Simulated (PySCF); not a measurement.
Gas-phase reaction: Ga(OH)3 + GaH = 2 GaOH + H2O

Computed with PySCF (xtb for GFN2) and rigid-rotor harmonic-oscillator thermochemistry at 1 bar. † marks an energy on the PBE0/def2-TZVP geometry and frequencies; other levels use their own. MP2 and CCSD(T) freeze the core. All species are closed-shell singlets. Ga: all electrons, no relativistic terms. Ga(OH)3, GaH, GaOH: computed as isolated molecules; such fragments, hydroxides, amides, oligomers or adducts are transient or little studied in the gas. MP2 isn't extrapolated to the basis-set limit; its ΔH°(298 K) is 26.1 kJ in def2-SVP and 7.9 kJ in def2-TZVPP. CCSD(T) isn't extrapolated to the basis-set limit; its ΔH°(298 K) is 12.2 kJ in def2-SVP and 3.1 kJ in def2-TZVPP. The harmonic model lacks anharmonicity and excited electronic states, which grow with temperature; levels with a mode under 35 cm⁻¹ are left out. Warning, point group unlike the PBE0 one: GaOH (GFN2-xTB).

```
level                ΔE electronic, kJ  ΔH°(298 K), kJ  ΔS°(298 K), J/K  ΔG°(1600 K), kJ
-------------------  -----------------  --------------  ---------------  ---------------
CCSD(T)/def2-TZVPP†                  0               3              167             -242
GFN2-xTB                          -170            -153              126             -330
HF/def2-TZVP†                       -2               2              167             -243
MP2/def2-SVP†                       23              26              167             -219
PBE0/def2-QZVP†                    -25             -22              167             -267
PBE0/def2-SVP†                      -3               1              167             -245
PBE0/def2-TZVP                     -17             -14              167             -259
```
ΔH° is lowest at GFN2-xTB and highest at MP2/def2-SVP†. No reference value is set beside these.
